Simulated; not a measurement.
DFT, PBE, plane waves, the program's default PAW files: Rb2P2Pd (from the phase in space group 63, mp-1205714) (P4Rb4Pd2), 10 atoms. Basis and mesh were picked for this test and aren't claimed converged.

| Quantity | Value |
|---|---|
| cell | 7.99, 7.99, 6.04 Å; 90, 90, 131.2° |
| task | single point |
| k mesh | 4×4×4 |
| hamiltonian.xc | pbe |
| kind of files | paw |
| scf.occupations.method | fermi_dirac |
| scf.occupations.width | 0.05 eV |
| output.forces | true |
| binding of workers (--pin) | off |
| k-point pools (--kpoint-pools) | 1 |
| memory maximum (--max-ram) | 8GiB |
| accuracy | medium (default) |
| basis.precision | auto (default) |
| basis.xc_grid | 2 (default) |
| scf.eigensolver.kind | auto (default) |
| scf.mixing.algorithm | auto (default) |
| scf.mixing.preconditioner | auto (default) |
| scf.convergence.dr2_threshold | 2.90173e-07 (default) |
| scf.lower_state_search | light (default) |
| k-points after symmetry | 21 |
| bands at the start | 56 |
| electrons | 92 |
| plane waves at Γ | 5647 |
| cutoff (eV) | 420 |
| FFT grid | 54×54×45 |
| symmetry operations | 8 |

One run each. The counts of a restarted run leave out the earlier run.

All on 4 threads. Base settings, kept where nothing else is said: earlier_run = none (default) (scf.initial_density.chi_scale, scf.initial_density.normalization, checkpoint.read, checkpoint.density_extrapolation, kpoints.initial_grid not set). The settings tried:
- checkpoint.read = first.ck, earlier_run = first_atom_moved_ang=0 orbitals_saved=false scf.convergence.dr2_threshold=0.001
- checkpoint.read = first.ck, earlier_run = first_atom_moved_ang=0 orbitals_saved=true scf.convergence.dr2_threshold=0.001
- checkpoint.read = first.ck, earlier_run = first_atom_moved_ang=0.03 orbitals_saved=false
- checkpoint.read = first.ck, earlier_run = first_atom_moved_ang=0.03 orbitals_saved=true, checkpoint.density_extrapolation = none
- checkpoint.read = first.ck, earlier_run = first_atom_moved_ang=0.3 orbitals_saved=false
- checkpoint.read = first.ck, earlier_run = first_atom_moved_ang=0.1 orbitals_saved=false, checkpoint.density_extrapolation = none
- the base settings
- checkpoint.read = first.ck, earlier_run = first_atom_moved_ang=0 orbitals_saved=false kpoints.mp_grid.grid=2×2×2
- scf.initial_density.chi_scale = 0, scf.initial_density.normalization = cell
- checkpoint.read = first.ck, earlier_run = first_atom_moved_ang=0 orbitals_saved=false hamiltonian.xc=lda
- checkpoint.read = first.ck, earlier_run = first_atom_moved_ang=0.1 orbitals_saved=false
- kpoints.initial_grid = auto
- checkpoint.read = first.ck, earlier_run = first_atom_moved_ang=0.1 orbitals_saved=false, checkpoint.density_extrapolation = follow_atoms
- scf.initial_density.chi_scale = 0.1

Which settings need the fewest SCF iterations (all cycles of the run, searches included), which the most, and do any fail to converge?

Fewest SCF iterations (all cycles of the run, searches included), with those close behind: checkpoint.read = first.ck, earlier_run = first_atom_moved_ang=0 orbitals_saved=false scf.convergence.dr2_threshold=0.001 (4); checkpoint.read = first.ck, earlier_run = first_atom_moved_ang=0 orbitals_saved=true scf.convergence.dr2_threshold=0.001 (4); checkpoint.read = first.ck, earlier_run = first_atom_moved_ang=0.03 orbitals_saved=false (6); the base settings (7); checkpoint.read = first.ck, earlier_run = first_atom_moved_ang=0 orbitals_saved=false kpoints.mp_grid.grid=2×2×2 (7). Most among those that reach the base run's result: kpoints.initial_grid = auto (15); scf.initial_density.chi_scale = 0.1 (12). All converged.

| setting | SCF iterations (all cycles of the run, searches included) | applications of H to a band | end |
|---|---|---|---|
| checkpoint.read = first.ck, earlier_run = first_atom_moved_ang=0 orbitals_saved=false scf.convergence.dr2_threshold=0.001 | 4 | 18926 | converged |
| checkpoint.read = first.ck, earlier_run = first_atom_moved_ang=0 orbitals_saved=true scf.convergence.dr2_threshold=0.001 | 4 | 12262 | converged |
| checkpoint.read = first.ck, earlier_run = first_atom_moved_ang=0.03 orbitals_saved=false | 6 | 21287 | converged |
| the base settings | 7 | 21329 | converged |
| checkpoint.read = first.ck, earlier_run = first_atom_moved_ang=0 orbitals_saved=false kpoints.mp_grid.grid=2×2×2 | 7 | 21199 | converged |
| checkpoint.read = first.ck, earlier_run = first_atom_moved_ang=0.1 orbitals_saved=false | 8 | 23149 | converged |
| checkpoint.read = first.ck, earlier_run = first_atom_moved_ang=0.3 orbitals_saved=false | 8 | 24293 | converged |
| checkpoint.read = first.ck, earlier_run = first_atom_moved_ang=0.1 orbitals_saved=false, checkpoint.density_extrapolation = none | 8 | 24452 | converged |
| checkpoint.read = first.ck, earlier_run = first_atom_moved_ang=0.03 orbitals_saved=true, checkpoint.density_extrapolation = none | 8 | 20337 | converged |
| checkpoint.read = first.ck, earlier_run = first_atom_moved_ang=0.1 orbitals_saved=false, checkpoint.density_extrapolation = follow_atoms | 8 | 23149 | converged |
| checkpoint.read = first.ck, earlier_run = first_atom_moved_ang=0 orbitals_saved=false hamiltonian.xc=lda | 8 | 23399 | converged |
| scf.initial_density.chi_scale = 0, scf.initial_density.normalization = cell | 9 | 24751 | converged |
| scf.initial_density.chi_scale = 0.1 | 12 | 32554 | converged |
| kpoints.initial_grid = auto | 15 | 26622 | converged |

Keys are those of the program.
